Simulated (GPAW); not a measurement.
# Settings that the conductance of butane-1,4-dithiol between two Au chains needs, part 2 of 5

Aim: the cheapest settings that leave the conductance of butane-1,4-dithiol between two Au chains unchanged.

GPAW 26.7.0; GPAW LCAO, PAW setups; Landauer transmission from Green's functions with principal layers (ASE), zero bias.

So far, conductance (G₀): step 2 (the reference run) 0.339; step 3 (broadening 1.00e-6 eV) 0.341; step 4 (broadening 0.001 eV) 0.323. Also open channels of the lead at the Fermi level (one spin): 1 in steps 2, 3 and 4.

### Step 5. Broadening: eta = 0.01

run.py

```python
import json
import numpy as np
from ase import Atoms
from ase.transport.calculators import TransportCalculator
from gpaw import GPAW, FermiDirac
from gpaw.lcao.tools import get_lcao_hamiltonian
from scipy.linalg import eigh

# The junction with lead layers at both ends, along the third cell vector
device = Atoms(
    ['Au', 'Au', 'Au', 'Au', 'Au', 'S', 'H', 'C', 'H', 'H', 'C', 'H', 'H', 'C', 'H', 'H', 'C', 'H', 'S', 'Au', 'Au', 'Au', 'Au', 'Au'],
    positions=[
        [5.31745, 4.62935, 1.30000],
        [5.31745, 4.62935, 3.90000],
        [5.31745, 4.62935, 6.50000],
        [5.31745, 4.62935, 9.10000],
        [5.31745, 4.62935, 11.70000],
        [4.30101, 3.90718, 13.69194],
        [3.98386, 5.70307, 15.25077],
        [4.13891, 4.62417, 15.35172],
        [6.27102, 4.75775, 15.69905],
        [3.25001, 4.19628, 15.82608],
        [5.38369, 4.33342, 16.18574],
        [5.53962, 3.25001, 16.26481],
        [5.09530, 6.00869, 17.51381],
        [5.25123, 4.92528, 17.59288],
        [7.38491, 5.06241, 17.95255],
        [4.36390, 4.50096, 18.07957],
        [6.49601, 4.63453, 18.42690],
        [6.65105, 3.55563, 18.52785],
        [6.33390, 5.35152, 20.08669],
        [5.31745, 4.62935, 22.07862],
        [5.31745, 4.62935, 24.67862],
        [5.31745, 4.62935, 27.27862],
        [5.31745, 4.62935, 29.87862],
        [5.31745, 4.62935, 32.47862]],
    cell=[[10.63491, 0.0, 0.0], [0.0, 9.25869, 0.0], [0.0, 0.0, 33.77862]],
    pbc=True)

# One principal layer of the lead: the first 3 atoms of the device
lead = Atoms(
    ['Au', 'Au', 'Au'],
    positions=[
        [5.31745, 4.62935, 1.30000],
        [5.31745, 4.62935, 3.90000],
        [5.31745, 4.62935, 6.50000]],
    cell=[[10.63491, 0.0, 0.0], [0.0, 9.25869, 0.0], [0.0, 0.0, 7.8]],
    pbc=True)

settings = dict(mode='lcao', basis='szp(dzp)', xc='LDA', h=0.2,
                occupations=FermiDirac(0.1), maxiter=250,
                mixer=dict(beta=0.1, nmaxold=8, weight=100.0),
                convergence=dict(density=0.0001))
energies = np.arange(-2, 2 + 1e-9, 0.05)
eta = 0.01
n1, n2 = 1, 1
# k and -k transmit alike, so half of the mesh across the current serves
mesh = [(i, j) for i in range(n1) for j in range(n2) if (i, j) <= (-i % n1, -j % n2)]
weights = np.array([1 if (i, j) == (-i % n1, -j % n2) else 2 for i, j in mesh]) / (n1 * n2)

# [... helper functions left out ...]
fermi_lead = ground_state(lead, (1, 1, 15), 'lead.txt')
fermi_device = ground_state(device, (1, 1, 3), 'device.txt')
# [... loop over the mesh left out, but for ...]
        # Shift the lead onto the potential of the device's first layer
        shift = ((H[:, 0, 0] - H0[:, 0, 0]) / S0[0, 0]).real.mean()
# [...]
kT = 8.617333e-5 * 500
bias = [0.1, 0.2, 0.5, 1.0, 1.5, 2.0]
# [... integrals and printing left out ...]
```

On the command line:

```sh
OMP_NUM_THREADS=1 OPENBLAS_NUM_THREADS=2 python run.py
```

Log:

```text
basis functions: device 176, principal layer 27
Fermi level: lead -5.0414 eV, device -4.7364 eV; lead shifted by -0.0311 eV
largest coupling past the next layer 2.29e-07 eV, largest misfit of the first layer 0.082 eV
  E-E_F (eV)   T (one spin)  channels
    -2.000    2.7322e-02    3.0000
    -1.950    2.3155e-02    3.0000
    -1.900    2.0091e-02    3.0000
[...]
1.950    1.4629e-04    1.0000
     2.000    1.4731e-04    1.0000
conductance at 500 K: 0.19676 G0 a cell; thermopower 120.7 uV/K
current from the zero-bias T(E) at 0.1 V: 1.5505 uA
current from the zero-bias T(E) at 0.2 V: 3.2273 uA
current from the zero-bias T(E) at 0.5 V: 8.495 uA
current from the zero-bias T(E) at 1.0 V: 12.222 uA
current from the zero-bias T(E) at 1.5 V: 13.115 uA
current from the zero-bias T(E) at 2.0 V: 14.196 uA
```

The job ended after 56 s (2 threads of Intel Xeon Platinum 8559C (Emerald Rapids), shared host; peak memory 1.3 GiB).

One spin. Transmission, zone mean against energy, zero at the Fermi level:

energy (eV), log10 transmission, zone mean and a bar from the least value:
```
    -2.00       -1.6 ###################
    -1.90       -1.7 ##################
    -1.80       -1.0 #######################
    -1.70       -2.4 ############
    -1.55       -2.8 ########
    -1.45       -3.0 #######
    -1.35       -3.1 ######
    -1.25       -1.5 ####################
    -1.20       -1.1 #######################
    -1.15       -1.1 #######################
    -1.05       -1.1 #######################
    -0.90       -1.2 ######################
    -0.80       -1.4 #####################
    -0.70       -1.5 ###################
    -0.60       -1.4 ####################
    -0.50       -1.2 ######################
    -0.40       -0.9 ########################
    -0.25       -0.4 #############################
    -0.15       -0.3 ##############################
    -0.05       -0.4 ############################
     0.00       -0.8 ##########################
     0.05       -1.5 ####################
     0.15       -2.2 #############
     0.25       -2.6 ##########
     0.40       -3.0 #######
     0.50       -3.2 #####
     0.60       -3.3 ####
     0.70       -3.4 ###
     0.80       -3.5 ###
     0.90       -3.6 ##
     1.05       -3.7 #
     1.15       -3.7 #
     1.25       -3.8 #
     1.35       -3.8 
     1.45       -3.8 
     1.55       -3.8 
     1.70       -3.8 
     1.80       -3.8 
     1.90       -3.8 
     2.00       -3.8
```

The conductance, 0.197 G₀, lies 42 % below that of the base run.

### Step 6. Broadening: eta = 0.05

run.py, as its differences from that of step 5:

```diff
@@ -54,3 +54,3 @@
 energies = np.arange(-2, 2 + 1e-9, 0.05)
-eta = 0.01
+eta = 0.05
 n1, n2 = 1, 1
```

Log:

```text
basis functions: device 176, principal layer 27
Fermi level: lead -5.0414 eV, device -4.7364 eV; lead shifted by -0.0311 eV
largest coupling past the next layer 2.29e-07 eV, largest misfit of the first layer 0.082 eV
  E-E_F (eV)   T (one spin)  channels
    -2.000    1.1988e-02    3.0000
    -1.950    9.8896e-03    3.0000
    -1.900    8.2206e-03    3.0000
[...]
1.950    1.2081e-04    1.0000
     2.000    1.2177e-04    1.0000
conductance at 500 K: 0.029841 G0 a cell; thermopower 95.49 uV/K
current from the zero-bias T(E) at 0.1 V: 0.23353 uA
current from the zero-bias T(E) at 0.2 V: 0.48056 uA
current from the zero-bias T(E) at 0.5 V: 1.318 uA
current from the zero-bias T(E) at 1.0 V: 2.2208 uA
current from the zero-bias T(E) at 1.5 V: 2.586 uA
current from the zero-bias T(E) at 2.0 V: 2.9529 uA
```

It took 54 s on 2 threads; peak memory 1.3 GiB.

One spin. Transmission, zone mean against energy, zero at the Fermi level:

energy (eV), log10 transmission, zone mean and a bar from the least value:
```
    -2.00       -1.9 #####################
    -1.90       -2.1 ###################
    -1.80       -2.1 ###################
    -1.70       -2.7 #############
    -1.55       -3.1 #########
    -1.45       -3.2 ########
    -1.35       -3.2 #######
    -1.25       -2.4 ################
    -1.15       -1.8 ######################
    -1.05       -1.7 ########################
    -1.00       -1.7 ########################
    -0.90       -1.7 #######################
    -0.80       -1.8 ######################
    -0.70       -1.8 ######################
    -0.60       -1.8 #######################
    -0.50       -1.6 ########################
    -0.40       -1.4 ##########################
    -0.25       -1.1 #############################
    -0.20       -1.1 ##############################
    -0.15       -1.1 ##############################
    -0.05       -1.4 ###########################
     0.00       -1.5 #########################
     0.05       -1.9 #####################
     0.15       -2.5 ###############
     0.25       -2.8 ############
     0.40       -3.2 ########
     0.50       -3.3 ######
     0.60       -3.5 #####
     0.70       -3.6 ####
     0.80       -3.6 ###
     0.90       -3.7 ##
     1.05       -3.8 #
     1.15       -3.8 #
     1.25       -3.9 #
     1.35       -3.9 
     1.45       -3.9 
     1.55       -3.9 
     1.70       -3.9 
     1.80       -3.9 
     1.90       -3.9 
     2.00       -3.9
```

The conductance, 0.0298 G₀, lies a factor of 11 below that of the base run.

### Step 7. Convergence in the broadening

The runs and the base run on one axis.

This step: convergence of the conductance (GPAW 26.7.0).

Table of conductance by log10 of the broadening in eV:

```
log10 of the broadening in eV  conductance (G₀)
                        -6.00             0.341
                        -4.00             0.339
                        -3.00             0.323
                        -2.00             0.197
                        -1.30            0.0298
```

### Step 8. Varying the periods in a principal layer

A principal layer must be long enough that orbitals couple only to the neighbouring layers.

This step: GPAW LCAO, PAW setups; Landauer transmission from Green's functions with principal layers (ASE), zero bias (GPAW 26.7.0).

run.py, as its differences from that of step 6:

```diff
@@ -39,10 +39,8 @@
 
-# One principal layer of the lead: the first 3 atoms of the device
+# One principal layer of the lead: the first 1 atoms of the device
 lead = Atoms(
-    ['Au', 'Au', 'Au'],
+    ['Au'],
     positions=[
-        [5.31745, 4.62935, 1.30000],
-        [5.31745, 4.62935, 3.90000],
-        [5.31745, 4.62935, 6.50000]],
-    cell=[[10.63491, 0.0, 0.0], [0.0, 9.25869, 0.0], [0.0, 0.0, 7.8]],
+        [5.31745, 4.62935, 1.30000]],
+    cell=[[10.63491, 0.0, 0.0], [0.0, 9.25869, 0.0], [0.0, 0.0, 2.6]],
     pbc=True)
@@ -54,3 +52,3 @@
 energies = np.arange(-2, 2 + 1e-9, 0.05)
-eta = 0.05
+eta = 0.0001
 n1, n2 = 1, 1
@@ -61,3 +59,3 @@
 # [... helper functions left out ...]
-fermi_lead = ground_state(lead, (1, 1, 15), 'lead.txt')
+fermi_lead = ground_state(lead, (1, 1, 43), 'lead.txt')
 fermi_device = ground_state(device, (1, 1, 3), 'device.txt')
```

Log:

```text
basis functions: device 176, principal layer 9
Fermi level: lead -5.0388 eV, device -4.7364 eV; lead shifted by -0.0294 eV
largest coupling past the next layer 1.70e-01 eV, largest misfit of the first layer 0.012 eV
  E-E_F (eV)   T (one spin)  channels
    -2.000    3.3798e-02    3.0000
    -1.950    2.8983e-02    3.0000
    -1.900    2.5687e-02    3.0000
    -1.850    2.8869e-02    3.0000
    -1.800    3.2770e-01    3.0000
    -1.750    2.0649e-02    3.0000
    -1.700    3.9428e-03    3.0000
    -1.650    2.5490e-03    3.0000
    -1.600    2.0138e-03    3.0000
    -1.550    1.6696e-03    3.0000
    -1.500    1.4048e-03    3.0000
    -1.450    1.1885e-03    3.0000
    -1.400    1.0201e-03    3.0000
    -1.350    9.4428e-04    3.0000
    -1.300    1.1891e-03    3.0000
    -1.250    3.3722e-02    3.0000
[...]
1.650    1.1480e-04    1.0000
     1.700    1.1348e-04    1.0000
     1.750    1.1271e-04    1.0000
     1.800    1.1248e-04    1.0000
     1.850    1.1277e-04    1.0000
     1.900    1.1357e-04    1.0000
     1.950    1.1488e-04    1.0000
     2.000    1.1670e-04    1.0000
conductance at 500 K: 0.31069 G0 a cell; thermopower 122.1 uV/K
current from the zero-bias T(E) at 0.1 V: 2.4424 uA
current from the zero-bias T(E) at 0.2 V: 5.0485 uA
current from the zero-bias T(E) at 0.5 V: 13.184 uA
current from the zero-bias T(E) at 1.0 V: 18.604 uA
current from the zero-bias T(E) at 1.5 V: 19.724 uA
current from the zero-bias T(E) at 2.0 V: 21.181 uA
```

Wall time 48 s (2 threads); peak memory 1.2 GiB.

This step gave:

```yaml
conductance: 0.3107 G₀
largest_coupling_past_the_next_principal_layer: 0.1702 eV
largest_misfit_of_the_first_principal_layer: 0.01194 eV
shift_that_aligns_the_lead: -0.02941 eV
basis_functions_of_a_principal_layer: 9
transmission_at_the_fermi_level_one_spin: 0.2272
```

One spin. Table of transmission, zone mean by energy, zero at the Fermi level:

energy (eV), log10 transmission, zone mean and a bar from the least value:
```
   -2.000       -1.5 ###################
   -1.800       -0.5 ###########################
   -1.600       -2.7 ##########
   -1.400       -3.0 #######
   -1.200       -1.1 ######################
   -1.050       -0.9 ########################
   -1.000       -0.9 #######################
   -0.800       -1.3 #####################
   -0.600       -1.3 ####################
   -0.400       -0.8 ########################
   -0.200        0.0 ##############################
   -0.050       -0.1 #############################
    0.000       -0.6 #########################
    0.200       -2.3 #############
    0.400       -2.9 ########
    0.600       -3.2 ######
    0.800       -3.5 ####
    1.000       -3.7 ##
    1.200       -3.8 #
    1.400       -3.9 #
    1.600       -3.9 
    1.800       -3.9 
    2.000       -3.9
```

Crossings of the lead's bands, unfolded to its shortest repeat. Open channels, zone mean against energy, zero at the Fermi level:

energy (eV), open channels, zone mean and a bar from the least value:
```
    -2.00       3.00 ############
    -1.85       3.00 ############
    -1.70       3.00 ############
    -1.60       3.00 ############
    -1.45       3.00 ############
    -1.30       3.00 ############
    -1.15       6.00 ##############################
    -1.05       6.00 ##############################
    -0.90       6.00 ##############################
    -0.75       6.00 ##############################
    -0.60       4.00 ##################
    -0.50       4.00 ##################
    -0.35       4.00 ##################
    -0.20       3.00 ############
    -0.05       1.00 
     0.00       1.00 
     0.05       1.00 
     0.20       1.00 
     0.35       1.00 
     0.50       1.00 
     0.60       1.00 
     0.75       1.00 
     0.90       1.00 
     1.05       1.00 
     1.15       1.00 
     1.30       1.00 
     1.45       1.00 
     1.60       1.00 
     1.70       1.00 
     1.85       1.00 
     2.00       1.00
```

Not self-consistent under bias; the bias window is split evenly. Table of current through one cell, from the zero-bias transmission by bias:

```
bias (V)  current through one cell, from the zero-bias transmission (μA)
   0.100                                                            2.44
   0.200                                                            5.05
   0.500                                                            13.2
   1.000                                                            18.6
   1.500                                                            19.7
   2.000                                                            21.2
```

The conductance, 0.311 G₀, lies 8.3 % below that of the base run. Couplings past the next layer reach 0.17 eV, too large to drop without error; the matrix elements of the cell's first layer differ from the bulk lead's by up to 0.012 eV. That layer keeps its own values in the calculation, and only beyond it is the lead taken as perfect.

### Step 9. Periods in a principal layer

run.py, as its differences from that of step 8:

```diff
@@ -39,8 +39,9 @@
 
-# One principal layer of the lead: the first 1 atoms of the device
+# One principal layer of the lead: the first 2 atoms of the device
 lead = Atoms(
-    ['Au'],
+    ['Au', 'Au'],
     positions=[
-        [5.31745, 4.62935, 1.30000]],
-    cell=[[10.63491, 0.0, 0.0], [0.0, 9.25869, 0.0], [0.0, 0.0, 2.6]],
+        [5.31745, 4.62935, 1.30000],
+        [5.31745, 4.62935, 3.90000]],
+    cell=[[10.63491, 0.0, 0.0], [0.0, 9.25869, 0.0], [0.0, 0.0, 5.2]],
     pbc=True)
@@ -59,3 +60,3 @@
 # [... helper functions left out ...]
-fermi_lead = ground_state(lead, (1, 1, 43), 'lead.txt')
+fermi_lead = ground_state(lead, (1, 1, 22), 'lead.txt')
 fermi_device = ground_state(device, (1, 1, 3), 'device.txt')
```

Log:

```text
basis functions: device 176, principal layer 18
Fermi level: lead -5.0426 eV, device -4.7364 eV; lead shifted by -0.0318 eV
largest coupling past the next layer 1.23e-04 eV, largest misfit of the first layer 0.083 eV
  E-E_F (eV)   T (one spin)  channels
    -2.000    3.3529e-02    3.0000
    -1.950    2.8771e-02    3.0000
    -1.900    2.5398e-02    3.0000
    -1.850    2.8666e-02    3.0000
    -1.800    3.3942e-01    3.0000
    -1.750    2.1038e-02    3.0000
    -1.700    4.1087e-03    3.0000
    -1.650    2.6360e-03    3.0000
    -1.600    2.0701e-03    3.0000
    -1.550    1.7088e-03    3.0000
    -1.500    1.4332e-03    3.0000
    -1.450    1.2105e-03    3.0000
    -1.400    1.0387e-03    3.0000
    -1.350    9.5819e-04    3.0000
    -1.300    1.1965e-03    3.0000
    -1.250    1.0025e-01    4.0000
[...]
1.650    1.5418e-04    1.0000
     1.700    1.5313e-04    1.0000
     1.750    1.5246e-04    1.0000
     1.800    1.5217e-04    1.0000
     1.850    1.5223e-04    1.0000
     1.900    1.5263e-04    1.0000
     1.950    1.5335e-04    1.0000
     2.000    1.5439e-04    1.0000
conductance at 500 K: 0.33806 G0 a cell; thermopower 126 uV/K
current from the zero-bias T(E) at 0.1 V: 2.6696 uA
current from the zero-bias T(E) at 0.2 V: 5.5677 uA
current from the zero-bias T(E) at 0.5 V: 14.369 uA
current from the zero-bias T(E) at 1.0 V: 19.921 uA
current from the zero-bias T(E) at 1.5 V: 21.045 uA
current from the zero-bias T(E) at 2.0 V: 22.497 uA
```

The job ended after 57 s (2 threads; peak memory 1.2 GiB).

This step gave:

```
conductance                                    : 0.3381 G₀
largest coupling past the next principal layer : 1.23e-4 eV
largest misfit of the first principal layer    : 0.08294 eV
shift that aligns the lead                     : -0.03183 eV
basis functions of a principal layer           : 18
transmission at the Fermi level (one spin)     : 0.2707
```

One spin. Table of transmission, zone mean by energy, zero at the Fermi level:

energy (eV), log10 transmission, zone mean and a bar from the least value:
```
    -2.00       -1.5 ###################
    -1.90       -1.6 ##################
    -1.80       -0.5 ###########################
    -1.70       -2.4 ###########
    -1.55       -2.8 ########
    -1.45       -2.9 #######
    -1.35       -3.0 ######
    -1.25       -1.0 ######################
    -1.20       -0.8 ########################
    -1.15       -0.9 #######################
    -1.05       -1.0 #######################
    -0.90       -1.1 ######################
    -0.80       -1.2 ####################
    -0.70       -1.4 ###################
    -0.60       -1.3 ####################
    -0.50       -1.1 #####################
    -0.40       -0.8 ########################
    -0.25       -0.2 #############################
    -0.15        0.0 ##############################
    -0.05       -0.2 #############################
     0.00       -0.6 ##########################
     0.05       -1.4 ###################
     0.15       -2.2 #############
     0.25       -2.6 ##########
     0.40       -3.0 #######
     0.50       -3.2 #####
     0.60       -3.3 ####
     0.70       -3.4 ###
     0.80       -3.5 ##
     0.90       -3.6 ##
     1.05       -3.7 #
     1.15       -3.7 #
     1.25       -3.7 #
     1.35       -3.8 
     1.45       -3.8 
     1.55       -3.8 
     1.70       -3.8 
     1.80       -3.8 
     1.90       -3.8 
     2.00       -3.8
```

Crossings of the lead's bands, unfolded to its shortest repeat. The open channels, zone mean by energy, zero at the Fermi level:

energy (eV), open channels, zone mean and a bar from the least value:
```
   -2.000       3.00 ############
   -1.800       3.00 ############
   -1.600       3.00 ############
   -1.400       3.00 ############
   -1.200       6.00 ##############################
   -1.000       6.00 ##############################
   -0.800       6.00 ##############################
   -0.600       4.00 ##################
   -0.400       4.00 ##################
   -0.200       3.00 ############
    0.000       1.00 
    0.200       1.00 
    0.400       1.00 
    0.600       1.00 
    0.800       1.00 
    1.000       1.00 
    1.200       1.00 
    1.400       1.00 
    1.600       1.00 
    1.800       1.00 
    2.000       1.00
```

Not self-consistent under bias; the bias window is split evenly. Table of current through one cell, from the zero-bias transmission by bias:

```
bias (V)  current through one cell, from the zero-bias transmission (μA)
   0.100                                                            2.67
   0.200                                                            5.57
   0.500                                                            14.4
   1.000                                                            19.9
   1.500                                                            21.0
   2.000                                                            22.5
```

The conductance, 0.338 G₀, lies 0.2 % below that of the base run. Couplings past the next layer reach 1.2e-4 eV, small enough to drop; the matrix elements of the cell's first layer differ from the bulk lead's by up to 0.083 eV. That layer keeps its own values in the calculation, and only beyond it is the lead taken as perfect.

[end of part 2 of 5]

[Logs are printed without paths, hosts, clocks, repeated set-up lines and the standing remarks that a program may print on its own settings, such as how far it seeks lower states.]

[Hosts, paths, dates, database ids (printed as entryN), source tags and the programs' standing remarks are cut or masked in the printed files.]
